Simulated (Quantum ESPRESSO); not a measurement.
**Input and output of a self-consistent single point for BaSr₃ (P1, 4 atoms in the cell) (Quantum ESPRESSO)**

Method of the run: PBEsol, GBRV 1.5 ultrasoft (PBESOL) pseudopotentials (plane waves; Quantum ESPRESSO).

Input as run:

```fortran
&control
   calculation = 'scf'
   prefix = 'pwscf'
   outdir = './out'
   pseudo_dir = './'
   tprnfor = .true.
   tstress = .true.
/
&system
   ibrav = 0
   nat = 4
   ntyp = 2
   ecutwfc = 40
   ecutrho = 200
   occupations = 'smearing'
   smearing = 'methfessel-paxton'
   degauss = 0.019992
/
&electrons
   conv_thr = 1e-10
   mixing_beta = 0.7
/
ATOMIC_SPECIES
Ba   137.3270  ba_pbesol_v1.uspp.F.UPF
Sr    87.6200  sr_pbesol_v1.uspp.F.UPF
ATOMIC_POSITIONS crystal
Ba   -0.0002950000    0.0105530000    0.0111710000
Sr    0.7644060000    0.2536860000    0.5164920000
Sr    0.2491020000    0.7407590000    0.4924470000
Sr    0.4867870000    0.4950030000   -0.0201090000
K_POINTS automatic
3 3 4  0 0 0
CELL_PARAMETERS angstrom
  -3.1065950000     3.1065950000     6.1546750000
   3.1065950000    -3.1065950000     6.1546750000
   3.1065950000     3.1065950000    -6.1546750000
```

Log, with long lists cut:

```
     G-vector sticks info
     --------------------
     sticks:   dense  smooth     PW     G-vecs:    dense   smooth      PW
     Sum        3081    2463    709                76529    54875    8545

     bravais-lattice index     =            0
     lattice parameter (alat)  =      14.2899  a.u.
     unit-cell volume          =    1603.3598 (a.u.)^3
     number of atoms/cell      =            4
     number of atomic types    =            2
     number of electrons       =        40.00
     number of Kohn-Sham states=           24
     kinetic-energy cutoff     =      40.0000  Ry
     charge density cutoff     =     200.0000  Ry
     scf convergence threshold =      1.0E-10
     mixing beta               =       0.7000
     number of iterations used =            8  plain     mixing
     Exchange-correlation= SLA  PW   PSX  PSC
                           (   1   4  10   8   0   0   0)

     crystal axes: (cart. coord. in units of alat)
               a(1) = (  -0.410824   0.410824   0.813909 )
               a(2) = (   0.410824  -0.410824   0.813909 )
               a(3) = (   0.410824   0.410824  -0.813909 )

     reciprocal axes: (cart. coord. in units 2 pi/alat)
               b(1) = (  0.000000  1.217067  0.614319 )
               b(2) = (  1.217067  0.000000  0.614319 )
               b(3) = (  1.217067  1.217067  0.000000 )

     ./ba_pbesol_v1.uspp.F.UPF
     Pseudo is Ultrasoft + core correction, Zval = 10.0
     Using radial grid of  907 points,  7 beta functions with:
     Q(r) pseudized with  6 coefficients,  rinner =    1.700   1.700   1.700
                                                       1.700   1.700   1.700
                                                       1.700

     ./sr_pbesol_v1.uspp.F.UPF
     Pseudo is Ultrasoft + core correction, Zval = 10.0
     Using radial grid of  883 points,  6 beta functions with:
     Q(r) pseudized with  6 coefficients,  rinner =    1.400   1.400   1.400
                                                       1.400   1.400

     atomic species   valence    mass     pseudopotential
     Ba               10.00   137.32700     Ba( 1.00)
     Sr               10.00    87.62000     Sr( 1.00)

     No symmetry found

   Cartesian axes

     site n.     atom                  positions (alat units)
         1        Ba     tau(   1) = (   0.0090459   0.0001327  -0.0007431  )
         2        Sr     tau(   2) = (   0.0023713   0.4220029   0.4082568  )
         3        Sr     tau(   3) = (   0.4042932   0.0003246   0.4048498  )
         4        Sr     tau(   4) = (  -0.0048859  -0.0116366   0.8154547  )

     number of k points=    57  Methfessel-Paxton smearing, width (Ry)=  0.0200
                       cart. coord. in units 2pi/alat
        k(    1) = (   0.0000000   0.0000000   0.0000000), wk =   0.0555556
        k(    2) = (   0.3042668   0.3042668   0.0000000), wk =   0.0555556
        k(    3) = (  -0.6085337  -0.6085337   0.0000000), wk =   0.0277778
   [... 54 lines left out ...]

     Dense  grid:    76529 G-vectors     FFT dimensions: (  72,  72,  72)

     Smooth grid:    54875 G-vectors     FFT dimensions: (  60,  60,  60)

     Initial potential from superposition of free atoms

     starting charge      39.8939, renormalised to      40.0000

     negative rho (up, down):  2.884E-01 0.000E+00

     Self-consistent Calculation

     iteration #  1     ecut=    40.00 Ry     beta= 0.70
     Davidson diagonalization with overlap
     ethr =  1.00E-02,  avg # of iterations =  2.0

     Threshold (ethr) on eigenvalues was too large:
     Diagonalizing with lowered threshold

     Davidson diagonalization with overlap
     ethr =  2.87E-04,  avg # of iterations =  1.8

     negative rho (up, down):  2.854E-01 0.000E+00

     total energy              =    -280.29727939 Ry
     estimated scf accuracy    <       0.11399827 Ry

     iteration #  2     ecut=    40.00 Ry     beta= 0.70
     Davidson diagonalization with overlap
     ethr =  2.85E-04,  avg # of iterations =  6.1

     negative rho (up, down):  2.879E-01 0.000E+00

     total energy              =    -280.32488863 Ry
     estimated scf accuracy    <       0.06628547 Ry

     iteration #  3     ecut=    40.00 Ry     beta= 0.70
     Davidson diagonalization with overlap
     ethr =  1.66E-04,  avg # of iterations =  3.1

     negative rho (up, down):  2.895E-01 0.000E+00

     total energy              =    -280.33654115 Ry
     estimated scf accuracy    <       0.00358294 Ry

   [... 6 blocks of this kind left out ...]

     iteration # 10     ecut=    40.00 Ry     beta= 0.70
     Davidson diagonalization with overlap
     ethr =  4.30E-11,  avg # of iterations =  4.6

     negative rho (up, down):  2.900E-01 0.000E+00

     total energy              =    -280.33781102 Ry
     estimated scf accuracy    <          2.7E-10 Ry

     iteration # 11     ecut=    40.00 Ry     beta= 0.70
     Davidson diagonalization with overlap
     ethr =  6.87E-13,  avg # of iterations =  5.8

     negative rho (up, down):  2.900E-01 0.000E+00

     End of self-consistent calculation

          k = 0.0000 0.0000 0.0000 (  6859 PWs)   bands (ev):

   -31.6439 -31.6362 -31.6251 -23.9234 -13.6780 -13.6651 -13.6624 -13.6347
   -13.6297 -13.6197 -13.5847 -13.5818 -13.5679  -9.0863  -9.0784  -9.0765
     1.5931   4.3372   4.8588   5.1872   5.1964   5.3592   5.3819   5.8173

          k = 0.3043 0.3043 0.0000 (  6869 PWs)   bands (ev):

   -31.6418 -31.6378 -31.6256 -23.9233 -13.6863 -13.6579 -13.6486 -13.6461
   -13.6248 -13.6109 -13.5999 -13.5805 -13.5721  -9.0866  -9.0850  -9.0785
     2.2217   4.3625   4.6634   4.8768   5.0492   5.0846   5.2720   5.9035

   [... 55 blocks of this kind left out ...]

     the Fermi energy is     5.0163 ev

!    total energy              =    -280.33781099 Ry
     estimated scf accuracy    <          6.6E-11 Ry
     smearing contrib. (-TS)   =      -0.00066847 Ry
     internal energy E=F+TS    =    -280.33714252 Ry

     The total energy is F=E-TS. E is the sum of the following terms:
     one-electron contribution =     -93.69010196 Ry
     hartree contribution      =      51.36279850 Ry
     xc contribution           =     -81.40408373 Ry
     ewald contribution        =    -156.60575533 Ry

     convergence has been achieved in  11 iterations

     negative rho (up, down):  2.900E-01 0.000E+00

     Forces acting on atoms (cartesian axes, Ry/au):

     atom    1 type  1   force =    -0.00598678   -0.00111213   -0.00023689
     atom    2 type  2   force =    -0.00136501   -0.00583864   -0.00065211
     atom    3 type  2   force =     0.00368932    0.00021082    0.00125829
     atom    4 type  2   force =     0.00366247    0.00673996   -0.00036928

     Total force =     0.012154     Total SCF correction =     0.000014

     negative rho (up, down):  2.900E-01 0.000E+00
          total   stress  (Ry/bohr**3)                   (kbar)     P=       -8.94
  -0.00006288   0.00000240   0.00000073           -9.25        0.35        0.11
   0.00000240  -0.00006268  -0.00000090            0.35       -9.22       -0.13
   0.00000073  -0.00000090  -0.00005669            0.11       -0.13       -8.34

   JOB DONE.
```

The run converged in 11 iterations.

The starting cell comes from a database of computed structures (which also holds hypothetical and non-ambient phases and stackings), without a prior relaxation at this level. Its atoms were displaced at random from the sites of space group no. 139.

Cost on one core of a shared machine: roughly 5 min.
